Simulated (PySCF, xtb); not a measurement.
SiClI₃, SMILES [Si](I)(Cl)(I)I.

Harmonic wavenumbers (cm⁻¹) from GFN2-xTB run with xtb at its own minimum, in rising order: 64, 64, 99, 117, 117, 235, 447, 447, 536.

What does PBE0-D3(BJ)/def2-SVP in PySCF 2.14.0 give at its own minimum? (The exact figures need the calculation; the answer reports its results.)

71, 71, 114, 131, 131, 224, 430, 430, 579. Paired by order, the mean absolute difference is 16 cm⁻¹ and the zero-point energies are 3.0 and 3.1 kcal/mol.
